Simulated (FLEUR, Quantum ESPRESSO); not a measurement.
A Quantum ESPRESSO input for a self-consistent single point of NbRu (P1, 2 atoms in the cell) (DFT, LDA (PZ), plane waves, GBRV 1.5 ultrasoft (LDA) pseudopotentials):

```fortran
&CONTROL
   calculation = 'scf'
   prefix = 'pwscf'
   outdir = './work'
   pseudo_dir = './'
   verbosity = 'high'
   tprnfor = .true.
   tstress = .true.
/
&SYSTEM
   ibrav = 0
   celldm(1) = 5.90116115
   nat = 2
   ntyp = 2
   ecutwfc = 40
   ecutrho = 320
   occupations = 'smearing'
   smearing = 'gaussian'
   degauss = 0.0099958
/
&ELECTRONS
   conv_thr = 1e-10
   mixing_beta = 0.4
/
ATOMIC_SPECIES
Nb    92.9064  nb_lda_v1.uspp.F.UPF
Ru   101.0700  ru_lda_v1.2.uspp.F.UPF
CELL_PARAMETERS {alat}
   1.00000000     0.00000000     0.00000000
   0.00000000     1.00000000     0.00000000
   0.00000000     0.00000000     1.00000000
ATOMIC_POSITIONS {crystal}
Nb   -0.01191100    0.01268100    0.00950900
Ru    0.51191100    0.48731900    0.49049100
K_POINTS {automatic}
8 8 8  0 0 0
```

Translate this input to FLEUR.

One input that does it (others would too):

Input of the input generator:

```
NbRu
&input film=f /
5.9011611529 0.0000000000 0.0000000000
0.0000000000 5.9011611529 0.0000000000
0.0000000000 0.0000000000 5.9011611529
1.0
1.0 1.0 1.0

2
41 -0.0119110000 0.0126810000 0.0095090000
44 0.5119110000 0.4873190000 0.4904910000

&comp jspins=1 /
&exco xctyp='pz' /
&kpt div1=8 div2=8 div3=8 gamma=t /
&end /
```

```xml
<?xml version="1.0" encoding="UTF-8" standalone="no"?>
<fleurInput fleurInputVersion="0.39">
   <comment>
      NbRu                                                                                                
   </comment>
   <calculationSetup>
      <cutoffs Kmax="4.0" Gmax="20.0" GmaxXC="20.0" numbands="0"/>
      <scfLoop itmax="100" minDistance="0.00001" maxIterBroyd="40" imix="Anderson" alpha="0.05" precondParam="0.0" spinf="2.0"/>
      <coreElectrons ctail="T" frcor="F" kcrel="0" coretail_lmax="0"/>
      <xcFunctional name="pz" relativisticCorrections="F"/>
      <magnetism jspins="1"/>
      <soc l_soc="F" theta="0.0" phi="0.0" spav="F"/>
      <expertModes spex="0" secvar="F"/>
      <geometryOptimization l_f="T" forcealpha="1.0" forcemix="BFGS" epsdisp="0.00001" epsforce="0.00001"/>
      <ldaU l_linMix="F" mixParam="0.05" spinf="1.0"/>
   </calculationSetup>
   <cell>
      <bzIntegration valenceElectrons="29.0" mode="gauss" fermiSmearingEnergy="0.00499791">
         <kPointListSelection listName="default-1"/>
         <!-- k-points included here -->
         <xi:include xmlns:xi="http://www.w3.org/2001/XInclude" href="kpts.xml"> </xi:include>
      </bzIntegration>
      <!-- symmetry operations included here -->
      <xi:include xmlns:xi="http://www.w3.org/2001/XInclude" href="sym.xml"> </xi:include>
      <bulkLattice scale="1.0">
         <bravaisMatrix>
            <row-1>    5.9011611529000003     0.0000000000000000     0.0000000000000000</row-1>
            <row-2>    0.0000000000000000     5.9011611529000003     0.0000000000000000</row-2>
            <row-3>    0.0000000000000000     0.0000000000000000     5.9011611529000003</row-3>
         </bravaisMatrix>
      </bulkLattice>
   </cell>
   <atomSpecies>
      <species name="Niobium (Nb)" element="Nb" atomicNumber="41">
         <mtSphere radius="2.31" gridPoints="763" logIncrement="0.017"/>
         <atomicCutoffs lmax="6" lnonsphr="4"/>
         <electronConfig flipSpins="F">
            <coreConfig>(1s1/2) (2s1/2) (2p1/2) (2p3/2) (3s1/2) (3p1/2) (3p3/2) (3d3/2) (3d5/2)</coreConfig>
            <valenceConfig>(4s1/2) (4p1/2) (4p3/2) (5s1/2) (4d3/2) (4d5/2)</valenceConfig>
            <stateOccupation state="(5s1/2)" spinUp="0.5" spinDown="0.5"/>
            <stateOccupation state="(4d3/2)" spinUp="0.8" spinDown="0.8"/>
            <stateOccupation state="(4d5/2)" spinUp="1.2" spinDown="1.2"/>
         </electronConfig>
         <energyParameters s="5" p="5" d="4" f="4"/>
         <lo type="SCLO" l="0" n="4" eDeriv="0"/>
         <lo type="SCLO" l="1" n="4" eDeriv="0"/>
         <lo type="SCLO" l="1" n="4" eDeriv="1"/>
         <lo type="SCLO" l="2" n="4" eDeriv="2"/>
         <lo type="SCLO" l="3" n="4" eDeriv="2"/>
      </species>
      <species name="Ruthenium (Ru)" element="Ru" atomicNumber="44">
         <mtSphere radius="2.31" gridPoints="763" logIncrement="0.017"/>
         <atomicCutoffs lmax="6" lnonsphr="4"/>
         <electronConfig flipSpins="F">
            <coreConfig>(1s1/2) (2s1/2) (2p1/2) (2p3/2) (3s1/2) (3p1/2) (3p3/2) (3d3/2) (3d5/2)</coreConfig>
            <valenceConfig>(4s1/2) (4p1/2) (4p3/2) (5s1/2) (4d3/2) (4d5/2)</valenceConfig>
            <stateOccupation state="(5s1/2)" spinUp="0.5" spinDown="0.5"/>
            <stateOccupation state="(4d3/2)" spinUp="1.4" spinDown="1.4"/>
            <stateOccupation state="(4d5/2)" spinUp="2.1" spinDown="2.1"/>
         </electronConfig>
         <energyParameters s="5" p="5" d="4" f="4"/>
         <lo type="SCLO" l="0" n="4" eDeriv="0"/>
         <lo type="SCLO" l="1" n="4" eDeriv="0"/>
         <lo type="SCLO" l="1" n="4" eDeriv="1"/>
         <lo type="SCLO" l="2" n="4" eDeriv="2"/>
         <lo type="SCLO" l="3" n="4" eDeriv="2"/>
      </species>
   </atomSpecies>
   <atomGroups>
      <atomGroup species="Niobium (Nb)">
         <relPos label="                   1">-.0119110000 .0126810000 .0095090000</relPos>
         <force calculate="T" relaxXYZ="TTT"/>
      </atomGroup>
      <atomGroup species="Ruthenium (Ru)">
         <relPos label="                   2">-.4880890000 .4873190000 .4904910000</relPos>
         <force calculate="T" relaxXYZ="TTT"/>
      </atomGroup>
   </atomGroups>
   <output dos="F" band="F" slice="F">
      <checks vchk="F" cdinf="F"/>
      <bandDOS minEnergy="-.5*Htr" maxEnergy="0.5*Htr" sigma="0.015" storeEVData="T"/>
      <vacuumDOS vacdos="F" integ="F" star="F" nstars="0" locx1="0.0" locy1="0.0" locx2="0.0" locy2="0.0" nstm="0" tworkf="0.0"/>
      <unfoldingBand unfoldBand="F" supercellX="1" supercellY="1" supercellZ="1"/>
      <plotting iplot="0" polar="F">
         <plot TwoD="T" vec1="  1.0  0.0  0.0" vec2="  0.0  1.0  0.0" vec3="  0.0  0.0  1.0" zero="  0.0  0.0  0.0" file="plot"/>
      </plotting>
      <chargeDensitySlicing numkpt="0" minEigenval="0.0" maxEigenval="0.0" nnne="0" pallst="F"/>
      <specialOutput eonly="F"/>
      <magneticCircularDichroism mcd="F" energyLo="-10.0" energyUp="0.0"/>
   </output>
  <!-- We include the file relax.xml here to enable relaxations (see documentation) -->
  <xi:include xmlns:xi="http://www.w3.org/2001/XInclude" href="relax.xml"> <xi:fallback/> </xi:include>
</fleurInput>
```

Basis, cutoffs, solver keys and any potentials are the target program's own. This input uses DFT, LDA (Perdew-Zunger), all-electron FLAPW (FLEUR), scalar-relativistic valence. LDA parametrisations can differ slightly between programs.

The starting cell comes from a database of computed structures (which also holds hypothetical and non-ambient phases and stackings), without a prior relaxation at this level. Its atoms were displaced at random from the sites of space group no. 221. For this run, on top of that: lattice scaled by 0.98.
